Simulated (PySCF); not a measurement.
Computed shifts of a molecule C4H5ClSi, PBE/pcSseg-1 (PySCF), GIAO, gas phase, atoms alike by connectivity averaged where their shifts nearly agree, in ppm (number of nuclei): ¹³C: 141.4 (1), 124.6 (1), 118.8 (1), 97.6 (1). ²⁹Si: -42.5 (1). ¹H: 6.45 (1), 6.30 (1), 6.23 (1), 5.73 (2). References: ¹³C against TMS (σ = 182.0 ppm); ²⁹Si against TMS (σ = 335.4 ppm); ³⁵Cl against HCl (σ = 936.5 ppm); ¹H against TMS (σ = 31.49 ppm), references at their B3LYP-D3(BJ)/def2-TZVP geometries, non-relativistic (without spin–orbit terms, shifts of atoms bonded to Cl or Br come out too high). Coordinates come from a B3LYP-D3(BJ)/def2-SVP optimisation. One conformer was computed; it need not be the lowest.

### Question
Which molecule gave these data?
(A) C=CC#C[SiH2]Cl
(B) C#C/C(Cl)=C\[SiH3]
(C) C=C(Cl)C#C[SiH3]
(D) C#C[SiH2]C(=C)Cl

### Answer
A, C=CC#C[SiH2]Cl
